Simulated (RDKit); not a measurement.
A run for RDKit: MMFF94 on C5H6 (SMILES C#CC(=C)C).

```python
from rdkit import Chem
from rdkit.Chem import AllChem, rdDetermineBonds

blocks = [
'''11

C    -1.76005761    1.67516714    0.34288636
C    -0.98837771    0.77472579    0.14211592
C    -0.02632171   -0.25583559   -0.08027388
C    -0.40208372   -1.47247429   -0.48610972
C     1.41199409    0.11756535    0.16961163
H    -2.45362388    2.46057165    0.51606602
H    -1.44161992   -1.71404799   -0.65805174
H     0.33001703   -2.25157099   -0.65388554
H     1.55032672    0.44152476    1.20334182
H     1.70821625    0.95160323   -0.47013926
H     2.07153046   -0.72722909   -0.02556161
''',
]
mol = None
for b in blocks:
    f = Chem.MolFromXYZBlock(b)
    rdDetermineBonds.DetermineBonds(f, charge=0)
    mol = f if mol is None else Chem.CombineMols(mol, f)
Chem.SanitizeMol(mol)
print(Chem.MolToSmiles(Chem.RemoveHs(mol)))
ff = AllChem.MMFFGetMoleculeForceField(mol, AllChem.MMFFGetMoleculeProperties(mol), nonBondedThresh=100.0, ignoreInterfragInteractions=False)
e = ff.CalcEnergy()
print(f'MMFF94 energy {e:.6f} kcal/mol')
```

Program output:

```
C#CC(=C)C
MMFF94 energy 2.654437 kcal/mol
```

The run finished.

Cost: around 0.020 core-seconds (rough).
